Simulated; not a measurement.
**Scanning the volume in random rock-salt alloy of TiN and TiO**

How does the cell respond to the volume?

Program: an electronic-structure code. Level of theory: Kohn-Sham DFT, PBE, PAW set soft_1, plane waves. Results are calculated unless marked as measured.

## (1) Set-up

The cell holds 64 atoms: 32 Ti, 28 N and 4 O. Its edges and angles: a = 8.468 Å, b = 8.468 Å, c = 8.468 Å, α = 90.0°, β = 90.0°, γ = 90.0°. Rock-salt TiN, 2 x 2 x 2 conventional cells, 4 of 32 N sites given to O at random (x = 0.125), lattice by Vegard's rule (a = 4.234 A); displaced by a Gaussian of 0.02 A.

## (2) The script

ASE makes the structure inside the script; the seeds are typed, so the same atoms come back each time. The 2×2×2 mesh is chosen so that along the periodic directions points times cell width come to 16.9 Å or more. A smearing of 0.025 eV is typed, narrow for a metal. The PAW files are read from a folder beside the script (unnamed code's set soft_1), and the density starts from superposed atoms. The atoms are relaxed first, so that the scan starts at or near a minimum at this cell. The cell is scaled with the atoms at fixed fractional positions, and a Birch–Murnaghan curve is fitted.

The input, scan.py:

```python
import time
import warnings
import numpy as np
from ase.build import bulk
from ase.eos import EquationOfState
from ase.units import GPa
import dft as az

warnings.simplefilter("ignore", az.DeckWarning)
u = bulk('TiN', 'rocksalt', a=4.2338, cubic=True)
atoms = u.repeat([2, 2, 2])
rng = np.random.default_rng(133)
sites = rng.permutation([a.index for a in atoms if a.symbol == 'N'])
new = ['O'] * 4
for k, e in zip(sites, new): atoms[k].symbol = e
atoms.rattle(0.02, seed=133)
atoms.wrap()
print("formula", atoms.get_chemical_formula(mode="reduce") if len(atoms) < 20 else atoms.get_chemical_formula())
print("cell (A, deg)", np.round(atoms.cell.cellpar(), 3))

def setup(atoms):
    return (
        az.Crystal.from_ase(atoms)
        .calculation()
        .functional("pbe")
        .pseudopotentials("paw", paw={"folder": "./paw"}, xc_functional="pbe")
        .basis(500)
        .kpoints(2, 2, 2)
        .occupations("fermi_dirac", width=0.025)
    )

def gap_of(report):
    e = np.concatenate(report["eigenvalues_ev"]); f = np.concatenate(report["occupations"])
    f = f / f.max()  # a half-filled level counts on both sides, so the gap is then zero
    return e[f > 0.3].max(), e[f < 0.7].min()

def relaxed(atoms):
    steps = []
    calc = setup(atoms).relax(force_tolerance=0.03, max_steps=47).forces()
    keep = lambda event: steps.append(event["data"]) if event["event"] == "relax_step" and event["data"].get("accepted", True) else None
    try:
        az.Session.from_yaml(calc.to_yaml()).plan(threads=4).execute(on_event=keep)
    except az.NonConvergedError as error:
        print("relaxation stopped at the step limit:", str(error).split(". ")[0])
    final = atoms.copy()
    final.set_cell(steps[-1].get("cell_ang", atoms.cell))
    final.positions = steps[-1]["positions_ang"]
    print(f"{len(steps)} steps, energy change {steps[-1]['lagrangian_ev'] - steps[0]['lagrangian_ev']:+.3f} eV, largest force component {steps[-1]['allowed_force_max_ev_ang']:.3f} eV/A", flush=True)
    return final

start = time.time()
start_cell = relaxed(atoms)
start_cell.set_constraint()
print(f"relaxed first, in {time.time() - start:.0f} s")

rows = []
for x in [0.96, 0.99, 1.02, 1.05, 1.08, 1.11, 1.14]:
    a = start_cell.copy()
    a.set_cell(a.cell[:] * x ** (1 / 3), scale_atoms=True)
    try:
        r = setup(a).forces().stress().band_table().run(threads=4).report
    except az.DftError as error:
        print(x, 'failed:', str(error)[:110])
        continue
    print(x, f"F = {r['free_energy_ev']:.4f} eV after {r['n_iterations']} iterations", flush=True)
    homo, lumo = gap_of(r)
    rows.append((x, r['free_energy_ev'], np.sqrt(np.mean(np.square(r['forces_ev_ang']))), max(lumo - homo, 0), np.trace(r['stress_gpa']) / 3))
low = min(e for _, e, *_ in rows)
print("      V/V0  E - Emin (meV/atom)  rms force (eV/A)  gap (eV)  P (GPa)")
for x, e, f, gap, p in rows:
    print(f"{x:10.3f} {1000 * (e - low) / len(atoms):20.2f} {f:17.3f} {gap:9.3f} {p:8.2f}")
eos = EquationOfState([x * atoms.get_volume() for x, *_ in rows], [e for _, e, *_ in rows], "birchmurnaghan")
v0, e0, b0 = eos.fit()
print(f"fit with the ions carried along unrelaxed: V0 = {v0 / len(atoms):.3f} A^3/atom ({v0 / atoms.get_volume():.3f} of the start), B0 = {b0 / GPa:.1f} GPa")
```

Launch:

```bash
> python scan.py
```

What it wrote:

```text
formula N28O4Ti32
cell (A, deg) [ 8.468  8.468  8.468 90.    90.    90.   ]
7 steps, energy change -1.935 eV, largest force component 0.008 eV/A
relaxed first, in 349 s
0.96 F = -93116.9793 eV after 12 iterations
0.99 F = -93118.3475 eV after 12 iterations
1.02 F = -93118.6785 eV after 12 iterations
1.05 F = -93118.1211 eV after 12 iterations
1.08 F = -93116.8058 eV after 12 iterations
1.11 F = -93114.8404 eV after 12 iterations
1.14 F = -93112.3194 eV after 13 iterations
      V/V0  E - Emin (meV/atom)  rms force (eV/A)  gap (eV)  P (GPa)
     0.960                26.55             0.066     0.000    17.09
     0.990                 5.17             0.016     0.000     7.23
     1.020                 0.00             0.029     0.000    -1.19
     1.050                 8.71             0.069     0.000    -8.41
     1.080                29.26             0.105     0.000   -14.58
     1.110                59.97             0.137     0.000   -19.86
     1.140                99.36             0.166     0.000   -24.37
fit with the ions carried along unrelaxed: V0 = 9.633 A^3/atom (1.015 of the start), B0 = 270.0 GPa
```

It took 16 min on 4 threads of Arm Neoverse V1, shared host; peak memory 6.2 GiB.

## (3) Outcome

| Quantity | Value |
| --- | --- |
| lowest point of the scan | 1.02 times the starting volume |
| energy range | 99.4 meV/atom |
| fitted volume | 9.633 Å³/atom |
| fitted bulk modulus, ions unrelaxed | 270.0 GPa |

What this shows: The lowest of the points computed is at 1.02 times the starting volume; the scan spans 99.4 meV/atom. With the ions carried along unrelaxed the modulus tends to lie above the relaxed one. Bands overlap or touch in every run, so the cell is a metal at this level and any non-zero gap printed is a spacing between sampled levels. A metal needs a dense mesh, and this one wasn't tested.

[Logs are printed without paths, hosts, clocks, repeated set-up lines and the standing remarks that a program may print on its own settings, such as how far it seeks lower states.]

[Hosts, paths, dates, database ids (printed as entryN), source tags and the programs' standing remarks are cut or masked in the printed files.]

[Scripts of this kind were picked in part by their result: those with far moves, changed bonds, near-zero gaps or large misses at database cells are mostly left out.]
